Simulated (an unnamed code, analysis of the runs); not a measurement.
# Conductance against length: trans-(CH=CH)1 chain with nitrile ends, between Au (111) faces with adatoms, and longer members, part 2 of 6

Aim: the decay constant of the conductance with molecular length.

unnamed code; DFT PBE, plane waves, PAW; relaxation of a junction, electrodes held but for their tips (the session's first sound run).

So far. Step 2 (Relaxation of the scattering region, 55 atoms, molecule …): The largest force component on a free atom ends at 0.048 eV/Å, under the limit of 0.05. The apex atoms end 10.34 Å apart, and their nearest bridge atoms lie at 2.13 Å (Au–N) and 2.13 Å (Au–N).

## Step 3: The open system, 55 atoms, molecule oligoene 1, nitrile ends, units 1

This step: DFT PBE, plane waves, PAW; transmission of a junction between electrodes (unnamed code).

The cell is now read as a scatterer between two semi-infinite leads, named by two sites one period apart. The scattering states in its self-consistent potential are matched to the leads' states at each energy. A mesh across the current samples the surface zone of the faces.

input.yaml

```yaml
crystal:
  lattice:
    - [8.8246926292, 0.0, 0.0]
    - [4.4123463146, 7.6424079975, 0.0]
    - [0.0, 0.0, 24.4174873031]
  atoms:
    - { symbol: Au, position: [0.833333333, 0.833333333, 0.0] }
    - { symbol: Au, position: [0.833333333, 0.166666667, 0.0] }
    - { symbol: Au, position: [0.833333333, 0.5, 0.0] }
    - { symbol: Au, position: [0.166666667, 0.833333333, 0.0] }
    - { symbol: Au, position: [0.166666667, 0.166666667, 0.0] }
    - { symbol: Au, position: [0.166666667, 0.5, 0.0] }
    - { symbol: Au, position: [0.5, 0.833333333, 0.0] }
    - { symbol: Au, position: [0.5, 0.166666667, 0.0] }
    - { symbol: Au, position: [0.5, 0.5, 0.0] }
    - { symbol: Au, position: [0.944444444, 0.944444444, 0.098362992] }
    - { symbol: Au, position: [0.944444444, 0.277777778, 0.098362992] }
    - { symbol: Au, position: [0.944444444, 0.611111111, 0.098362992] }
    - { symbol: Au, position: [0.277777778, 0.944444444, 0.098362992] }
    - { symbol: Au, position: [0.277777778, 0.277777778, 0.098362992] }
    - { symbol: Au, position: [0.277777778, 0.611111111, 0.098362992] }
    - { symbol: Au, position: [0.611111111, 0.944444444, 0.098362992] }
    - { symbol: Au, position: [0.611111111, 0.277777778, 0.098362992] }
    - { symbol: Au, position: [0.611111111, 0.611111111, 0.098362992] }
    - { symbol: Au, position: [0.055555556, 0.055555556, 0.196725985] }
    - { symbol: Au, position: [0.055555556, 0.388888889, 0.196725985] }
    - { symbol: Au, position: [0.055555556, 0.722222222, 0.196725985] }
    - { symbol: Au, position: [0.388888889, 0.055555556, 0.196725985] }
    - { symbol: Au, position: [0.388888889, 0.388888889, 0.196725985] }
    - { symbol: Au, position: [0.388888889, 0.722222222, 0.196725985] }
    - { symbol: Au, position: [0.722222222, 0.055555556, 0.196725985] }
    - { symbol: Au, position: [0.722222222, 0.388888889, 0.196725985] }
    - { symbol: Au, position: [0.722222222, 0.722222222, 0.196725985] }
    - { symbol: Au, position: [0.4986721707, 0.5035722891, 0.2883247754] }
    - { symbol: "N", position: [0.4928336741, 0.5007212158, 0.375498965] }
    - { symbol: C, position: [0.4750989646, 0.4998586438, 0.423216647] }
    - { symbol: C, position: [0.4456405323, 0.498846458, 0.4796914846] }
    - { symbol: C, position: [0.5543594677, 0.501153542, 0.5203085154] }
    - { symbol: C, position: [0.5249010354, 0.5001413562, 0.576783353] }
    - { symbol: "N", position: [0.5071663259, 0.4992787842, 0.624501035] }
    - { symbol: H, position: [0.3272873867, 0.4959655422, 0.4908261956] }
    - { symbol: H, position: [0.6727126133, 0.5040344578, 0.5091738044] }
    - { symbol: Au, position: [0.5013278293, 0.4964277109, 0.7116752246] }
    - { symbol: Au, position: [0.277777778, 0.277777778, 0.803274015] }
    - { symbol: Au, position: [0.277777778, 0.611111111, 0.803274015] }
    - { symbol: Au, position: [0.277777778, 0.944444444, 0.803274015] }
    - { symbol: Au, position: [0.611111111, 0.277777778, 0.803274015] }
    - { symbol: Au, position: [0.611111111, 0.611111111, 0.803274015] }
    - { symbol: Au, position: [0.611111111, 0.944444444, 0.803274015] }
    - { symbol: Au, position: [0.944444444, 0.277777778, 0.803274015] }
    - { symbol: Au, position: [0.944444444, 0.611111111, 0.803274015] }
    - { symbol: Au, position: [0.944444444, 0.944444444, 0.803274015] }
    - { symbol: Au, position: [0.388888889, 0.388888889, 0.901637008] }
    - { symbol: Au, position: [0.388888889, 0.722222222, 0.901637008] }
    - { symbol: Au, position: [0.388888889, 0.055555556, 0.901637008] }
    - { symbol: Au, position: [0.722222222, 0.388888889, 0.901637008] }
    - { symbol: Au, position: [0.722222222, 0.722222222, 0.901637008] }
    - { symbol: Au, position: [0.722222222, 0.055555556, 0.901637008] }
    - { symbol: Au, position: [0.055555556, 0.388888889, 0.901637008] }
    - { symbol: Au, position: [0.055555556, 0.722222222, 0.901637008] }
    - { symbol: Au, position: [0.055555556, 0.055555556, 0.901637008] }
kpoints:
  mp_grid: { grid: [4, 4, 1] }
scf:
  occupations: { method: fermi_dirac, width: 0.1 }
hamiltonian:
  xc: pbe
output:
  transmission: { leads: [[46, 8]], e_range: [-0.7, 0.7], de: 0.035, kmesh: [4, 4] }
  dos: { projected: true, e_range: [-5, 4] }
  write_potential: true
  write_density: true
  volumetric_format: npy
```

Run with:

```bash
$ dft run input.yaml --threads 16 --pin off --max-ram 61440MiB --backend cuda --events-out ev --progress --plain --runs-dir out --max-vram 78GiB
```

Numbers of over 12 decimals in the logs are rounded to 6 here.

Output:

```text
[...]
Crystal: 55 atoms, lattice volume = 1646.762 Å³
Basis set: ecut = 420 eV, 32151 PW (Γ)
Bands: 553, of which v1, the nominal top of the filled ones, is band 461 counted from 1 (460 counted from 0)
Symmetry: 2 space group operations
[...]
k-points: 10 of 16
[...]
SCF iter   1: F=—  HF=-619813.472139 eV  |F-HF|=—  |Δ(HF+E_count)|=         —  Δρ=5.02e-3  dr2=3.33e0  ethr=1.77e-3  ⟨swp⟩=6.0  Hψ=20927  notcnv=0  defer=247
[...]
SCF iter   6: F=—  HF=-619813.032121 eV  |F-HF|=—  |Δ(HF+E_count)|=   2.90e-2  Δρ=8.54e-4  dr2=9.33e-2  ethr=2.37e-5  ⟨swp⟩=1.1  Hψ=6361  notcnv=0  defer=605
[...]
SCF iter  10: F=—  HF=-619813.029437 eV  |F-HF|=—  |Δ(HF+E_count)|=   4.19e-2  Δρ=2.69e-5  dr2=5.51e-5  ethr=1.04e-7  ⟨swp⟩=2.0  Hψ=7571  notcnv=0  defer=605
[...]
SCF iter  12: F=-619813.046632 eV  HF=-619813.046632 eV  |F-HF|=4.42e-9  |Δ(HF+E_count)|=   6.47e-8  Δρ=1.19e-6  dr2=3.08e-8  ethr=1.09e-11  ⟨swp⟩=12.3  Hψ=23392  notcnv=0
SCF 1 converged in 12 iterations: F = -619813.046632 eV  dr2 = 3.08e-8
[...]
transmission: 37 of 370 steps passed
transmission: 80 of 370 steps passed
[...]
transmission: 333 of 370 steps passed
[...]
SCF converged after 12 iterations
[...]
--- Transmission ---
  basis      : 595 plane waves across, 37 finite elements along
  points     : 10, standing for a mesh of 4 x 4
  on the GPU : 10 of these points
  filling    : by the input's occupations and mesh, since the crystals that have channels conduct as metals do. If one of these is a semiconductor, that mesh has misplaced its level
  energies   : 41 from -0.700000 to 0.700000 eV about the Fermi level, 0.035000 eV apart; the leads are filled to 0.000000 eV, and channels, transmission and decay are at 0.000000 eV
  crystal 0  : Au9, at the sites [46, 8], period 2.4018 Å, over 12.01 Å; its Hamiltonian steps by up to 37.5 meV: too much for a lead, lay more layers or, if its atoms are ordered, name the step of that order
    offset         : up to 0.0000 Å between an atom of the period and one for which it stands
    filled         : 50.3 meV under the level at which it is neutral
    channels       : 7.437500e0 a spin
    conductance    : 8.7786e14 S/m² at 300 K; may be off by some 0.0 % by where its bands' edges are placed, 11.7 % from the k-mesh, 0.0 % from the distance to neutral
  junction   : crystal 0 to crystal 0, 0.50 to 22.52 Å
    transmission   : 8.973081e-2 a spin
    conductance    : 1.4780e13 S/m² at 300 K (1.4682e13 on every other point, 1.4836e13 on every other energy)
    error estimate : 0.4 % from the energy spacing and 2.0 % from band edges of the leads and from resonances (wavevectors taken as independent; lower de), 5.9 % from the k-mesh, 125.7 % from the steps of its leads' Hamiltonians or their offsets (lay more layers), 114.5 % from the distance to neutral
    resistance     : 6.6521e-2 Ω µm² beyond half of each lead's own
```

It took 3.5 min on 1 × NVIDIA GB200 with 16 threads of Arm Neoverse V2, shared host; peak memory 16 GiB.

The column dr2 measures how far the density is from self-consistency, as an energy; F and HF (Harris–Foulkes) agree once it is small.

This step gave:

```yaml
energy_at_zero_smearing: -619812.7476 eV
transmission_at_the_energy_nearest_the_fermi_level_one_spin: 0.08973
step_of_the_lead_s_hamiltonian: 37.5 meV
conductance_of_the_junction: 0.1286 G₀
conductance_of_the_bulk_lead_a_3x3_cell_mean_over_the_mesh: 7.641 G₀
channels_of_the_bulk_lead_one_spin_mean_over_the_mesh: 7.438
```

Transmission, one spin against energy, zero at the Fermi level:

energy (eV), log10 transmission, one spin and a bar from the least value:
```
   -0.700       -2.5 
   -0.630       -2.4 #
   -0.560       -2.4 #
   -0.490       -2.3 ##
   -0.420       -2.2 ###
   -0.350       -2.1 #####
   -0.315       -2.0 ######
   -0.245       -1.9 ########
   -0.175       -1.7 ##########
   -0.105       -1.5 ############
   -0.035       -1.2 ################
    0.000       -1.0 #################
    0.035       -0.8 ####################
    0.105       -0.2 ############################
    0.140        0.0 ##############################
    0.175       -0.2 ############################
    0.245       -0.7 ######################
    0.315       -1.1 #################
    0.350       -1.3 ###############
    0.420       -1.5 ############
    0.490       -1.7 ##########
    0.560       -1.8 ########
    0.630       -1.9 #######
    0.700       -2.0 ######
```

Open channels of the lead, one spin against energy, zero at the Fermi level:

```
energy (eV)  open channels of the lead, one spin
     -0.700                                 5.69
     -0.665                                 5.69
     -0.630                                 5.81
     -0.595                                 5.81
     -0.560                                 5.81
     -0.525                                 5.81
     -0.490                                 5.81
     -0.420                                 5.81
     -0.385                                 6.44
     -0.350                                 6.56
     -0.315                                 6.44
     -0.280                                 6.56
     -0.245                                 7.69
     -0.210                                 7.69
     -0.175                                 7.69
     -0.140                                 7.69
     -0.105                                 7.69
     -0.070                                 7.69
     -0.035                                 7.69
      0.000                                 7.44
      0.035                                 7.44
      0.070                                 7.69
      0.105                                 7.69
      0.140                                 7.69
      0.175                                 7.69
      0.210                                 7.69
      0.245                                 7.69
      0.280                                 7.31
      0.315                                 7.31
      0.350                                 7.06
      0.385                                 7.31
      0.420                                 7.31
      0.490                                 7.31
      0.525                                 7.31
      0.560                                 7.31
      0.595                                 7.31
      0.630                                 7.31
      0.665                                 7.31
      0.700                                 7.31
```

The planar mean of the electrostatic potential energy, less the Fermi level by z:

```
z (Å)  planar mean of the electrostatic potential energy, less the Fermi level (eV)
    0                                                                         -16.2
    1                                                                       -0.0635
    2                                                                         -12.5
    3                                                                         -8.29
    4                                                                         -3.19
    5                                                                         -15.1
    6                                                                          2.55
    7                                                                          2.65
    8                                                                          4.16
    9                                                                          3.44
   10                                                                          3.19
   11                                                                          3.26
   12                                                                          2.14
   13                                                                          2.70
   14                                                                          2.67
   15                                                                          3.34
   16                                                                          4.41
   17                                                                          2.93
   18                                                                          3.16
   19                                                                         -7.38
   20                                                                         -12.6
   21                                                                         0.122
   22                                                                         -16.1
   23                                                                        -0.534
   24                                                                         -11.9
```

By hand: the program gives 1.4780 × 10^13 S/m² over the cell's cross-section of 67.44 Å² = 6.744 × 10^-19 m², so one cell conducts 9.968 × 10^-6 S. Divided by G0 = 2e²/h = 7.748 × 10^-5 S this is 0.129 G0, a resistance of 100 kΩ.

The conductance is 0.129 G₀; the transmission at the nearest energy alone would give 0.0897 G₀, so T(E) varies within the thermal window. The value hangs on where a semilocal functional puts the molecule's levels, which is known only roughly. The lead's Hamiltonian steps by 37.5 meV, which the program calls too much for a lead. The largest term of the program's error estimate is 126 %, from the steps of its leads' Hamiltonians or their offsets.

## Step 4: Landauer integrals, 55 atoms

This step: Landauer integrals over the computed T(E), interpolated linearly between its energies (analysis of the runs above).

Conductance and thermopower are moments of T(E) over the thermal window; sliding the window along E stands for a gate that leaves T(E) rigid.

This step gave:

* conductance at 300 K, interpolated from T(E): 0.1292 G₀
* thermopower at 300 K: -115.2 μV/K
* Lorenz number over L0: 1.243

T(E) held rigid; rough near sharp steps of T(E). Table of conductance at 300 K by shift of the leads' level:

```
shift of the leads' level (eV)  conductance at 300 K (G₀)
                        -0.350                    0.00858
                        -0.300                     0.0108
                        -0.250                      0.014
                        -0.200                     0.0189
                        -0.150                     0.0266
                        -0.100                     0.0403
                        -0.050                     0.0673
                         0.000                      0.129
                         0.050                      0.278
                         0.100                      0.528
                         0.150                      0.656
                         0.200                      0.477
                         0.250                      0.250
                         0.300                      0.126
                         0.350                     0.0684
```

T(E) held rigid; rough near sharp steps of T(E). The thermopower at 300 K by shift of the leads' level:

```
shift of the leads' level (eV)  thermopower at 300 K (μV/K)
                        -0.350                          -32
                        -0.300                        -36.9
                        -0.250                        -42.7
                        -0.200                        -49.4
                        -0.150                        -60.1
                        -0.100                        -75.7
                        -0.050                        -96.6
                         0.000                         -115
                         0.050                         -104
                         0.100                        -56.6
                         0.150                         6.81
                         0.200                         65.8
                         0.250                         99.8
                         0.300                          103
                         0.350                           91
```

The two levels move by half the bias each and T(E) is held rigid. Table of current from the zero-bias T(E) by bias:

```
bias (V)  current from the zero-bias T(E) (μA)
   0.000                                     0
   0.100                                  1.11
   0.200                                  2.86
   0.300                                  5.38
   0.400                                  7.73
   0.500                                  9.18
   0.600                                  9.92
   0.700                                  10.3
   0.800                                  10.6
```

By hand, Mott's formula: S = −(π²k²T/3e) d ln T/dE, and π²k²T/3e = 7.33 μV/K × eV at 300 K. The computed T is 0.0459 at -0.070 eV and 0.292 at +0.070 eV, so d ln T/dE ≈ 13.2 per eV and S ≈ -96.8 μV/K, against -115 from the integrals.

The thermopower is -115 μV/K. The Lorenz ratio is 1.24, where the Wiedemann-Franz law gives 1. These values rest on a semilocal level alignment and on the mesh across the current. Moving the level by up to 0.1 eV either way gives -115 to -57 μV/K.

(Part 2 of 6 ends here.)

[Logs are printed without paths, hosts, clocks, repeated set-up lines and the standing remarks that a program may print on its own settings, such as how far it seeks lower states.]

[Hosts, paths, dates, database ids (printed as entryN), source tags and the programs' standing remarks are cut or masked in the printed files.]
